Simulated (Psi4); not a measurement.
Psi4 input (wB97X-D/6-311+G**):

```
memory 1500 MB

molecule {
1 1
N    -0.00000000   -0.00000000   -1.72022924
C    -0.00000000   -0.00000000   -0.58190494
C     0.00000000    0.00000000    0.78307236
N     0.00000000    0.00000000    1.93863969
H    -0.00000000   -0.00000000   -2.73587765
symmetry c1
no_reorient
no_com
}

set {
  basis 6-311+G**
  reference rks
  scf_type pk
  dft_radial_points 99
  dft_spherical_points 590
  e_convergence 1e-8
  d_convergence 1e-7
  maxiter 150
}

e = energy('wb97x-d')
print_out(f'\nFINAL {e:.10f} DIPOLE {variable("CURRENT DIPOLE")[0]:.6f} {variable("CURRENT DIPOLE")[1]:.6f} {variable("CURRENT DIPOLE")[2]:.6f}\n')
```

Output:

```
   => Loading Basis Set <=

    Name: 6-311+G**
    Role: ORBITAL
    Keyword: BASIS
    atoms 1, 4 entry N          line   150 file 6-311pgss.gbs
    atoms 2-3  entry C          line   129 file 6-311pgss.gbs
    atoms 5    entry H          line    42 file 6-311pgss.gbs

   => WB97X-D: Empirical Dispersion <=

    Chai and Head-Gordon Dispersion Correction
    Chai, J.-D.; Head-Gordon, M. (2010), J. Chem. Phys., 132: 6615-6620

        s6 =       1.000000

         ---------------------------------------------------------
                                   SCF
               by Justin Turney, Rob Parrish, Andy Simmonett
                          and Daniel G. A. Smith
                              RKS Reference
         ---------------------------------------------------------

  ==> Geometry <==

    Molecular point group: c1
    Full point group: C_inf_v

    Geometry (in Angstrom), charge = 1, multiplicity = 1:

       Center              X                  Y                   Z               Mass
    ------------   -----------------  -----------------  -----------------  -----------------
         N            0.000000000000     0.000000000000    -1.720229240000    14.003074004430
         C            0.000000000000     0.000000000000    -0.581904940000    12.000000000000
         C            0.000000000000     0.000000000000     0.783072360000    12.000000000000
         N            0.000000000000     0.000000000000     1.938639690000    14.003074004430
         H            0.000000000000     0.000000000000    -2.735877650000     1.007825032230

  Running in c1 symmetry.

  Rotational constants: A = ************  B =      0.14914  C =      0.14914 [cm^-1]
  Rotational constants: A = ************  B =   4471.14571  C =   4471.14571 [MHz]
  Nuclear repulsion =   84.313512404218457

  Charge       = 1
  Multiplicity = 1
  Electrons    = 26
  Nalpha       = 13
  Nbeta        = 13

  ==> Algorithm <==

  SCF Algorithm Type is PK.
  DIIS enabled.
  MOM disabled.
  Fractional occupation disabled.
  Guess Type is SAD.
  Energy threshold   = 1.00e-08
  Density threshold  = 1.00e-07
  Integral threshold = 1.00e-12

  ==> Primary Basis <==

  Basis Set: 6-311+G**
    Blend: 6-311+G**
    Number of shells: 44
    Number of basis functions: 94
    Number of Cartesian functions: 98
    Spherical Harmonics?: true
    Max angular momentum: 2

  ==> DFT Potential <==

   => LibXC <=

    Version 7.1.2
    S. Lehtola, C. Steigemann, M. J. T. Oliveira, and M. A. L. Marques,  SoftwareX 7, 1–5 (2018) (10.1016/j.softx.2017.11.002)

   => Composite Functional: WB97X-D <=

    wB97X-D Hyb-GGA Exchange-Correlation Functional

    J.-D. Chai and M. Head-Gordon,  Phys. Chem. Chem. Phys. 10, 6615–6620 (2008) (10.1039/B810189B)

    Deriv               =              1
    GGA                 =           TRUE
    Meta                =          FALSE

    Exchange Hybrid     =           TRUE
    MP2 Hybrid          =          FALSE

   => Exchange-Correlation Functionals <=

    1.0000   wB97X-D range-separated functional

   => Exact (HF) Exchange <=

    0.7780            HF,LR [omega = 0.2000]
    0.2220               HF

   => LibXC Density Thresholds  <==

    XC_HYB_GGA_XC_WB97X_D:  1.00E-14

   => Molecular Quadrature <=

    Radial Scheme          =       TREUTLER
    Pruning Scheme         =           NONE
    Nuclear Scheme         =       TREUTLER

    Blocking Scheme        =         OCTREE
    BS radius alpha        =              1
    Pruning alpha          =              1
    Radial Points          =             99
    Spherical Points       =            590
    Total Points           =         283506
    Total Blocks           =           2169
    Max Points             =            256
    Max Functions          =             94
    Weights Tolerance      =       1.00E-15

  ==> Integral Setup <==

  Using in-core PK algorithm.
   Calculation information:
      Number of atoms:                   5
      Number of AO shells:              44
      Number of primitives:             82
      Number of atomic orbitals:        98
      Number of basis functions:        94

      Integral cutoff                 1.00e-12
      Number of threads:                 1

  Performing in-core PK
  Using 29911035 doubles for integral storage.
  We computed 442450 shell quartets total.
  Whereas there are 490545 unique shell quartets.

  Computing range-separated integrals for PK
  We computed 442450 wK shell quartets total.
  Whereas there are 490545 wK unique shell quartets.

  ==> DiskJK: Disk-Based J/K Matrices <==

    J tasked:                  Yes
    K tasked:                  Yes
    wK tasked:                 Yes
    Omega:               2.000E-01
    Schwarz Cutoff:          1E-12


  Cached 50.0% of DFT collocation blocks in 0.316 [GiB].

  Minimum eigenvalue in the overlap matrix is 4.4458845833E-06.
  Reciprocal condition number of the overlap matrix is 6.3930450501E-07.
    Using symmetric orthogonalization.

  ==> Pre-Iterations <==

  SCF Guess: Superposition of Atomic Densities via on-the-fly atomic UHF (no occupation information).

   -------------------------
    Irrep   Nso     Nmo
   -------------------------
     A         94      94
   -------------------------
    Total      94      94
   -------------------------

  ==> Iterations <==

                        Total Energy        Delta E     RMS |[F,P]|

   @RKS iter SAD:  -185.28894479283369   -1.85289e+02   0.00000e+00
   @RKS iter   1:  -185.78945162645223   -5.00507e-01   5.20399e-03 ADIIS/DIIS
   @RKS iter   2:  -185.70167997440271    8.77717e-02   7.01309e-03 ADIIS/DIIS
   @RKS iter   3:  -185.88334069449894   -1.81661e-01   1.14490e-03 ADIIS/DIIS
   @RKS iter   4:  -185.88841366251449   -5.07297e-03   1.99865e-04 ADIIS/DIIS
   @RKS iter   5:  -185.88850216891845   -8.85064e-05   1.28295e-04 ADIIS/DIIS
   @RKS iter   6:  -185.88856171618073   -5.95473e-05   1.76571e-05 DIIS
   @RKS iter   7:  -185.88856305254362   -1.33636e-06   4.76155e-06 DIIS
   @RKS iter   8:  -185.88856315121023   -9.86666e-08   7.65932e-07 DIIS
   @RKS iter   9:  -185.88856315554585   -4.33562e-09   1.26268e-07 DIIS
   @RKS iter  10:  -185.88856315566628   -1.20423e-10   1.60766e-08 DIIS
  Energy and wave function converged.

  ==> Post-Iterations <==

   Electrons on quadrature grid:
      Ntotal   =   25.9999999595 ; deviation = -4.046e-08

    Orbital Energies [Eh]
    ---------------------

    Doubly Occupied:

       1A    -14.821657     2A    -14.745413     3A    -10.726017
       4A    -10.614043     5A     -1.397719     6A     -1.297716
       7A     -1.120218     8A     -1.039008     9A     -0.823475
      10A     -0.823475    11A     -0.726562    12A     -0.700986
      13A     -0.700986

    Virtual:

      14A     -0.286148    15A     -0.286148    16A     -0.127429
      17A     -0.095455    18A     -0.060698    19A     -0.060698
      20A     -0.048508    21A     -0.043770    22A     -0.043770
      23A     -0.025843    24A      0.002527    25A      0.002527
      26A      0.017902    27A      0.065704    28A      0.083893
      29A      0.083893    30A      0.096085    31A      0.147324
      32A      0.170800    33A      0.170800    34A      0.176753
      35A      0.245888    36A      0.356357    37A      0.356357
      38A      0.366067    39A      0.400300    40A      0.464021
      41A      0.464021    42A      0.554310    43A      0.619643
      44A      0.661138    45A      0.661138    46A      0.688330
      47A      0.717028    48A      0.787879    49A      0.787879
      50A      0.849438    51A      0.887103    52A      0.902217
      53A      0.902217    54A      0.942790    55A      0.942790
      56A      1.049773    57A      1.169841    58A      1.169842
      59A      1.309772    60A      1.309772    61A      1.366909
      62A      1.514812    63A      1.680885    64A      1.680885
      65A      1.788154    66A      1.788155    67A      1.908172
      68A      1.908173    69A      2.007418    70A      2.276835
      71A      2.276835    72A      2.323760    73A      2.525243
      74A      2.654109    75A      2.654109    76A      2.694899
      77A      2.694899    78A      2.759218    79A      2.820385
      80A      2.932879    81A      2.932879    82A      3.018925
      83A      3.479629    84A      3.660923    85A      3.698419
      86A      3.698419    87A      3.903520    88A      3.903520
      89A      4.406471    90A      4.659712    91A     23.704612
      92A     24.843623    93A     35.652887    94A     35.828041

    Final Occupation by Irrep:
              A
    DOCC [    13 ]
    NA   [    13 ]
    NB   [    13 ]

  @RKS Final Energy:  -185.88856315566628

   => Energetics <=

    Nuclear Repulsion Energy =             84.3135124042184572
    One-Electron Energy =                -409.6420100443615411
    Two-Electron Energy =                 156.5609097159477869
    DFT Exchange-Correlation Energy =     -17.1204841000171619
    Empirical Dispersion Energy =          -0.0004911314537856
    VV10 Nonlocal Energy =                  0.0000000000000000
    Total Energy =                       -185.8885631556662759

Computation Completed

Properties will be evaluated at   0.000000,   0.000000,   0.000000 [a0]

Properties computed using the SCF density matrix

 Multipole Moments:

 ------------------------------------------------------------------------------------
     Multipole            Electronic (a.u.)      Nuclear  (a.u.)        Total (a.u.)
 ------------------------------------------------------------------------------------

 L = 1.  Multiply by 2.5417464519 to convert [e a0] to [Debye]
 Dipole X            :          0.0000000            0.0000000            0.0000000
 Dipole Y            :         -0.0000000            0.0000000           -0.0000000
 Dipole Z            :         -2.3130274            0.0000000           -2.3130274
 Magnitude           :                                                    2.3130274

 ------------------------------------------------------------------------------------

FINAL -185.8885631557 DIPOLE 0.000000 -0.000000 -2.313027

*** Psi4 exiting successfully. Buy a developer a beer!
```

The dipole moment of an ion depends on the origin.
